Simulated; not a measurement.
**1T-CdClBr monolayer in a perpendicular field**

Wanted: the out-of-plane response of the 1T-CdClBr monolayer. A positive field points along +c.

Main program and level: unnamed code; plane-wave DFT, PBE-D3(BJ), built-in PAW.

Most raw output is cut from this account.

## (1) Set-up

The cell holds 3 atoms: 1 Br, 1 Cd and 1 Cl. Its edges and angles: a = 3.990 Å, b = 3.990 Å, c = 35.174 Å, α = 90.0°, β = 90.0°, γ = 120.0°. Vacuum lies along c.

## (2) Relaxation

The starting cell is a guess, so the in-plane lattice and the atoms are relaxed first, with the slab cut off from its images along the normal.

input.yaml reads:

```yaml
crystal:
  lattice:
    - [3.99, 0.0, 0.0]
    - [-1.995, 3.4554413611, 0.0]
    - [0.0, 0.0, 35.173852475]
  atoms:
    - { symbol: Br, position: [0.6666666667, 0.3333333333, 0.4705199697] }
    - { symbol: Cd, position: [0.0, 0.0, 0.5040512777] }
    - { symbol: Cl, position: [0.3333333333, 0.6666666667, 0.5294800303] }
  periodic: [true, true, false]
kpoints:
  mp_grid: { grid: [12, 12, 1] }
hamiltonian:
  xc: pbe
  dispersion: d3bj
scf:
  occupations: { method: fermi_dirac, width: 0.05 }
  convergence: { dr2_threshold: 1.0e-09 }
relax:
  f_tol: 0.004
  max_steps: 90
  cell: {}
output:
  write_potential: true
  write_density: true
  volumetric_format: npy
```

Command:

```bash
$ dft run input.yaml --threads 2 --pin off --max-ram 3072MiB --backend cpu --events-out ev --progress --plain --runs-dir out
```

Run time: 74 s. Hardware: 2 threads of Arm Neoverse V1, shared host; peak memory 0.67 GiB; 2.4 min of CPU time.

Relaxation path:

```csv
step,energy less that of the first step (eV),largest force component (eV/Å),volume (Å³)
1,0.0000,3.1517,484.95
2,-0.9563,1.6239,491.60
3,-1.2816,0.4897,486.00
4,-1.3182,0.0642,476.99
5,-1.3201,0.0322,473.15
6,-1.3209,0.0217,469.87
7,-1.3210,0.0027,469.21
8*,-1.3205,0.0027,469.21
```

Relaxation steps marked * repeat the geometry before them on a plane-wave basis chosen anew for their cell, so energy and pressure can jump there.

The run keeps the 6 symmetry operations that it works with, so distortions that break them were not tested.

```csv
cell as run,before,after,change
a (Å),3.990,3.925,-1.6 %
b (Å),3.990,3.925,-1.6 %
```

The atoms that moved most (Å, along periodic axes as changes of fractional coordinates times the final cell, across vacuum about the mean position):

```csv
atom,dx,dy,dz,length
Cl3,0.000,0.000,0.497,0.497
Br1,0.000,0.000,-0.467,0.467
Cd2,0.000,0.000,-0.031,0.031
```

The relaxed structure:

```
Br Cd Cl
1.0
     3.92470    0.00000    0.00000
    -1.96235    3.39889    0.00000
     0.00000    0.00000   35.17385
Br Cd Cl
1 1 1
Direct
  0.66667 0.33333 0.45725
  0.00000 0.00000 0.50318
  0.33333 0.66667 0.54362
```

This step gave:

```yaml
gap_on_the_k_mesh: 3.351 eV
```

The lattice constant a goes from 3.990 to 3.925 Å.

## (3) Single point, field 0

A sawtooth potential applies the field, turning back in the middle of the vacuum. With the dipole correction the typed value is the field outside the slab. The induced dipole is small, so the SCF threshold is tight.

The cell differs from the one that the last finished run ended in (c 35.174 → 21.038 Å).

input.yaml reads:

```yaml
crystal:
  lattice:
    - [3.9246980634, 0.0, 0.0]
    - [-1.9623490317, 3.3988882251, 0.0]
    - [0.0, 0.0, 21.0377298975]
  atoms:
    - { symbol: Br, position: [0.6666666667, 0.3333333333, 0.4278028116] }
    - { symbol: Cd, position: [0.0, 0.0, 0.5045986427] }
    - { symbol: Cl, position: [0.3333333333, 0.6666666667, 0.5721971884] }
kpoints:
  mp_grid: { grid: [12, 12, 1] }
  band_path:
    path: [[0, 0, 0], [0.5, 0, 0], [0.33333333, 0.33333333, 0], [0, 0, 0]]
    npoints: 16
hamiltonian:
  xc: pbe
  dispersion: d3bj
scf:
  occupations: { method: fermi_dirac, width: 0.02585 }
  convergence: { dr2_threshold: 1.0e-10 }
efield:
  axis: 3
  dipole_correction: true
  ramp_position: 0.97
  ramp_width: 0.06
  amplitude: 0
output:
  dos: { projected: true, e_range: [-6, 5] }
  write_potential: true
  write_density: true
  volumetric_format: npy
  elf: true
```

Run time: 13 s. Hardware: 2 threads; peak memory 0.52 GiB; 25 s of CPU time.

Numbers from this step:

```
dipole along the normal            : -0.01384 e·Å
gap along the path                 : 3.351 eV
smallest direct gap along the path : 3.351 eV
step between the vacuum levels     : 0.1878 eV
ionisation energy, upper face      : 7.422 eV
electron affinity, upper face      : 4.071 eV
ionisation energy, lower face      : 7.234 eV
gap, the smaller of path and mesh  : 3.351 eV
```

Running mean over a fixed 2.8 Å (it still follows the layers) of the planar mean; the ramp of the sawtooth is left out. The electron's electrostatic potential energy less the Fermi level by z:

```csv
z (Å),electron's electrostatic potential energy less the Fermi level (eV)
3.0,5.54
3.5,5.54
4.0,5.54
4.5,5.54
5.0,5.54
5.5,5.53
6.0,5.51
6.5,5.40
7.0,4.85
7.5,2.97
8.0,0.605
8.5,-1.06
9.0,-2.62
9.5,-4.23
10.0,-4.77
10.5,-4.22
11.0,-3.81
11.5,-3.14
12.0,-1.53
12.5,0.245
13.0,1.90
13.5,3.74
14.0,5.17
14.5,5.62
15.0,5.71
15.5,5.72
16.0,5.73
16.5,5.73
17.0,5.73
17.5,5.73
18.0,5.73
```

The density of states has structure finer than the step of the table below, so its rows give means over 0.25 eV, whole bins alone (the curve runs from -6 to 3.65 eV). Peaks (eV: height): -5.170: 18.2, -4.150: 5.57, -3.240: 6.20, -2.420: 7.52, -2.330: 14.6, -2.170: 10.9, 2.820: 6.25.

Table of density of states by energy, zero at the Fermi level of the run, which the smearing sets inside the gap; means over each step:

```csv
energy (eV),density of states (states/eV a cell)
-5.50,0
-5.25,4.03
-5.00,2.97
-4.75,1.56
-4.50,1.01
-4.25,2.70
-4.00,1.72
-3.75,2.37
-3.50,3.64
-3.25,5.15
-3.00,3.20
-2.75,2.51
-2.50,2.36
-2.25,8.07
-2.00,5.36
-1.75,1.50
-1.50,0
-1.25,0
-1.00,0
-0.75,0
-0.50,0
-0.25,0
0.00,0
0.25,0
0.50,0
0.75,0
1.00,0
1.25,0
1.50,0
1.75,0.182
2.00,0.328
2.25,0.722
2.50,3.31
2.75,3.68
3.00,0.0138
3.25,0
```

Projected DOS per atom over height of the atomic layer and energy from the Fermi level. Layers: Br Cd Cl from below.

Values in states/eV, 22 rows by 3 columns, each cell a mean:
```
0.00 0.00 0.00
0.15 0.53 0.14
0.58 1.88 0.50
0.09 0.25 0.07
0.02 0.06 0.02
0.00 0.00 0.00
0.00 0.00 0.00
0.00 0.00 0.00
0.00 0.00 0.00
0.00 0.00 0.00
0.00 0.00 0.00
0.00 0.00 0.00
2.44 0.13 0.52
3.84 0.26 1.91
0.84 0.04 1.45
1.59 0.08 2.89
0.98 0.06 1.95
0.98 0.06 1.31
0.57 0.02 0.54
0.80 0.77 1.15
0.44 0.58 0.80
0.00 0.00 0.00
```
Columns: height of the atomic layer (Å) from 9 to 12.0 (not evenly spaced); rows upwards: energy from the Fermi level (eV) from -5.96 to 3.58.

The electronic bands at the labelled points (eV, zero at the Fermi level of the run, which the smearing sets inside the gap):

```csv
point,band 14,band 15,band 16,band 17,band 18,band 19,band 20,band 21
Γ,-2.65,-2.65,-1.70,-1.70,1.66,3.88,5.27,5.44
halfway,-2.99,-2.87,-2.39,-1.85,2.58,4.72,5.80,6.10
M,-3.36,-3.27,-2.16,-1.95,2.31,4.63,6.66,6.83
halfway,-3.70,-3.32,-2.28,-2.14,2.64,5.29,6.48,7.01
K,-3.93,-3.67,-2.42,-2.17,2.87,5.96,6.04,7.34
halfway,-3.45,-2.79,-2.32,-2.08,2.74,5.30,5.55,6.36
Γ,-2.65,-2.65,-1.70,-1.70,1.66,3.88,5.27,5.44
```

ELF in the ca plane at fractional y = 0.000, with atoms of Cd within 0.2 Å of it. It is the smooth field of the valence electrons, not physical close to the nuclei.

Ten even steps from '0' (0.00) to '9' (0.86), each cell a mean:
```
00000000000000000136874200000000000000000000
00000000000000111124542111000000000000000000
00000000000013455311211234310000000000000000
00000000000136788741113577642000000000000000
00000000000247899852014788753100000000000000
00000000000246888751014788752100000000000000
00000000000124677521111456431000000000000000
00000000000001233112331112100000000000000000
00000000000000001135663100000000000000000000
00000000000000000147985210000000000000000000
```
Columns run along c (16.0 Å, from fractional 0.16 to 0.92 of the cell), rows up along a (3.9 Å). Atoms in or near the plane, at fractional coordinates: Cd at (0.50, 0.00).

Valence density in the ca plane at fractional y = 0.000, with atoms of Cd within 0.2 Å of it. It is the smooth field of the valence electrons, not physical close to the nuclei.

Ten steps, logarithmic in the rise over the least value, from '0' (0 e/Å³) to '9' (23 e/Å³), each cell a mean:
```
00000000000000000148985200000000000000000000
00000000000000000125653100000000000000000000
00000000000000001111211100000000000000000000
00000000000000111110001111000000000000000000
00000000000000111110001111000000000000000000
00000000000000111110001111000000000000000000
00000000000000011111111110000000000000000000
00000000000000000113432100000000000000000000
00000000000000000136874100000000000000000000
00000000000000000158996200000000000000000000
```
Columns run along c (16.0 Å, from fractional 0.16 to 0.92 of the cell), rows up along a (3.9 Å). Atoms in or near the plane, at fractional coordinates: Cd at (0.50, 0.00).

Electrostatic potential energy in the ca plane at fractional y = 0.000, with atoms of Cd within 0.2 Å of it. With pseudopotentials it is smooth inside the atoms' cores, unlike the true potential.

Values in eV, 6 rows by 16 columns, each cell a mean:
```
  3   3   3   3   3   3   3  -1 -21 -21  -1   3   3   3   3   3
  3   3   3   3   3   3   2   0  -7  -7   0   3   3   3   3   3
  3   3   3   3   3   3   1  -2   0   0   0   2   3   3   3   3
  3   3   3   3   3   3   1  -1  -1  -1   0   3   3   3   3   3
  3   3   3   3   3   3   2   0 -12 -12   0   3   3   3   3   3
  3   3   3   3   3   3   3  -2 -22 -22  -2   3   3   3   3   3
```
Columns run along c (16.0 Å, from fractional 0.09 to 0.85 of the cell; values clipped at the 3rd and 97th percentile), rows up along a (3.9 Å). Atoms in or near the plane, at fractional coordinates: Cd at (0.50, 0.00).

The gap is 3.35 eV, with the valence edge 7.42 eV and the conduction edge 4.07 eV under the upper vacuum level.

## (4) Single point, field 0.1 V/Å

input.yaml: that of step 3 with these lines changed.

```diff
@@ -25,5 +25,4 @@
   ramp_width: 0.06
-  amplitude: 0
+  amplitude: 0.1
 output:
-  dos: { projected: true, e_range: [-6, 5] }
   write_potential: true
@@ -31,2 +30 @@
   volumetric_format: npy
-  elf: true
```

The job ended after 13 s (2 threads; peak memory 0.48 GiB).

The dipole is 0.0180 e·Å, 0.0319 e·Å from its value without field, and the gap 3.371 eV.

## (5) Single point, field -0.1 V/Å

input.yaml: that of step 4 with these lines changed.

```diff
@@ -25,3 +25,3 @@
   ramp_width: 0.06
-  amplitude: 0.1
+  amplitude: -0.1
 output:
```

Wall time 12 s (2 threads); peak memory 0.48 GiB; 24 s of CPU time.

The dipole is -0.0457 e·Å, -0.0318 e·Å from its value without field, and the gap 3.330 eV.

## (6) Response, atoms held

This step: plane-wave DFT, PBE-D3(BJ), built-in PAW; response to a field along the normal, atoms held.

The dipoles give the slope, and the difference of two potentials shows where the field is screened.

This step gave:

```yaml
equivalent_conductor_thickness_p_eps_0ae: 4.321 Å
distance_between_the_outer_atoms: 3.038 Å
```

Table of dipole of the cell by applied field:

```csv
applied field (V/Å),dipole of the cell (e·Å)
-0.1000,-0.0457
0.0000,-0.0138
0.1000,0.0180
```

Local field over the applied field, running mean. From the potentials at -0.1 and 0.1 V/Å; running mean over 2.5 Å. Local field over applied field against z:

z (Å), local field over applied field and a bar from the least value:
```
     4.09      1.000 ##############################
     4.53      0.999 ##############################
     4.97      0.998 ##############################
     5.41      0.994 ##############################
     5.84      0.984 #############################
     6.28      0.958 ############################
     6.72      0.901 ##########################
     7.16      0.798 #######################
     7.60      0.661 ##################
     8.04      0.513 ############
     8.47      0.369 #######
     8.91      0.254 ###
     9.35      0.189 #
     9.79      0.170 
    10.23      0.171 
    10.81      0.186 #
    11.25      0.208 #
    11.69      0.250 ###
    12.13      0.330 ######
    12.56      0.446 ##########
    13.00      0.584 ###############
    13.44      0.723 ####################
    13.88      0.845 ########################
    14.32      0.929 ###########################
    14.76      0.972 #############################
    15.19      0.990 ##############################
    15.63      0.997 ##############################
    16.07      0.999 ##############################
    16.51      1.000 ##############################
    16.95      1.000 ##############################
```

Electrons, planar mean, per unit field. The induced electron density by z:

z (Å), induced electron density (e/Å³ per V/Å) and a bar from the least value:
```
      4.5    0.00000 ###############
      5.0    0.00001 ###############
      5.5    0.00003 ###############
      6.0    0.00010 ###############
      6.5    0.00031 ################
      7.0    0.00088 ##################
      7.5    0.00217 ########################
      8.0    0.00354 ##############################
      8.5    0.00217 ########################
      9.0    0.00074 ##################
      9.5   -0.00015 ##############
     10.0   -0.00109 ##########
     10.5   -0.00031 #############
     11.0    0.00069 ##################
     11.5    0.00021 ###############
     12.0   -0.00083 ###########
     12.5   -0.00237 ####
     13.0   -0.00330 
     13.5   -0.00178 #######
     14.0   -0.00067 ############
     14.5   -0.00022 ##############
     15.0   -0.00007 ##############
     15.5   -0.00002 ##############
     16.0    0.00000 ##############
     16.5    0.00000 ##############
```

The smaller of the gaps on the path and on the k-mesh, counted as 0 under 0.03 eV; in a wide-gap layer a fall can come from a state in the tilted vacuum. Table of gap by applied field:

```csv
applied field (V/Å),gap (eV)
-0.1000,3.33
0.0000,3.35
0.1000,3.37
```

By hand: between -0.1 and 0.1 V/Å the dipole changes by 0.06371 e·Å, a slope of 0.3185 e·Å²/V. A perfect conductor of thickness t has p = ε₀AEt, so t = 180.95 × 0.3185 / 13.340 = 4.32 Å (e/ε₀ = 180.95 V·Å, A in Å²).

The induced dipole is that of a conductor 4.32 Å thick.

## (7) What came out

```json
{
 "gap without field": "3.35 eV",
 "ionisation energy, upper face": "7.42 eV",
 "electron affinity, upper face": "4.07 eV",
 "step between the vacuum levels": "0.188 eV",
 "equivalent conductor thickness, atoms held": "4.32 Å"
}
```

In words: The induced dipole equals that of a perfect conductor 4.32 Å thick, while the outer atoms lie 3.04 Å apart; an out-of-plane ε follows only once a thickness t is chosen, by 1 − 1/ε = 4.32 Å / t. The two faces differ: the vacuum level above lies 0.19 eV higher than the one below. The gap goes from 3.35 eV to 3.33 eV at -0.1 V/Å. Semilocal functionals give gaps that are too small, and excitons are not included. Spin-orbit coupling is left out, which matters for the bands of elements this heavy.

[Logs are printed without paths, hosts, clocks, repeated set-up lines and the standing remarks that a program may print on its own settings, such as how far it seeks lower states.]

[Hosts, paths, dates, database ids (printed as entryN), source tags and the programs' standing remarks are cut or masked in the printed files.]

[Maps of the electrostatic potential energy from the program leave out the sawtooth potential of an applied field or a dipole correction, so their vacuum need not be flat; planar profiles and work functions include it.]

[The density of states shown here was stored with 400 of the rows of the run's finer table, so its peaks can read low, often by over a quarter, or be missed, and its means over a window can be off by a tenth or more.]
